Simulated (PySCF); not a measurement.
Gas-phase reaction: 2 BI3 + 4 HBr → 3 I2 + 2 Br2 + 2 BH2

Energies from PySCF (xtb for GFN2), thermal terms from the rigid-rotor harmonic-oscillator model, ideal gas at 1 bar. S°(298 K) at PBE0/def2-TZVP differs from the NASA 1993 table for BH2 (+14 J/mol/K); whether the harmonic model or the table's entry is off was not settled. † marks an energy on the PBE0/def2-TZVP geometry and frequencies; other levels use their own. MP2 and CCSD(T) freeze the core. Open shells (unrestricted): BH2 (multiplicity 2); the rest are closed-shell singlets. GFN2 has no spin-polarisation term. B3LYP is the form with VWN-RPA correlation. I: scalar-relativistic def2 core potential, no spin-orbit coupling. Br: all electrons, no relativistic terms. MP2 isn't extrapolated to the basis-set limit; its ΔH°(298 K) is 1153.8 kJ in def2-SVP and 1148.7 kJ in def2-TZVPP. CCSD(T) isn't extrapolated to the basis-set limit; its ΔH°(298 K) is 1097.7 kJ in def2-SVP and 1072.5 kJ in def2-TZVPP. The harmonic model lacks anharmonicity and excited electronic states, which grow with temperature; levels with a mode under 35 cm⁻¹ are left out. Soft modes under 120 cm⁻¹ make the harmonic entropy rough for BI3.

ΔH° and ΔS° at 298 K: B3LYP/def2-TZVP† 919 kJ, 165 J/K; BLYP/def2-TZVP† 894 kJ, 165 J/K; CCSD(T)/def2-TZVPP† 1072 kJ, 165 J/K; GFN2-xTB 770 kJ, 167 J/K; M06-2X/def2-TZVP† 967 kJ, 165 J/K; MP2/def2-SVP† 1154 kJ, 165 J/K.

Q: With the heat capacities included, give log10 K (1 bar) at 500, 600, 800, 1200, 2000 K from B3LYP/def2-TZVP†, BLYP/def2-TZVP†, CCSD(T)/def2-TZVPP†, GFN2-xTB, M06-2X/def2-TZVP†, MP2/def2-SVP†.

A: 
| T (K) | B3LYP/def2-TZVP† | BLYP/def2-TZVP† | CCSD(T)/def2-TZVPP† | GFN2-xTB | M06-2X/def2-TZVP† | MP2/def2-SVP† |
|---|---|---|---|---|---|---|
| 500 | -87.5 | -84.8 | -103.5 | -71.7 | -92.4 | -112.0 |
| 600 | -71.5 | -69.3 | -84.8 | -58.3 | -75.6 | -91.9 |
| 800 | -51.6 | -49.9 | -61.6 | -41.7 | -54.7 | -66.9 |
| 1200 | -31.7 | -30.6 | -38.4 | -25.1 | -33.8 | -41.9 |
| 2000 | -16.0 | -15.3 | -20.0 | -12.0 | -17.2 | -22.1 |
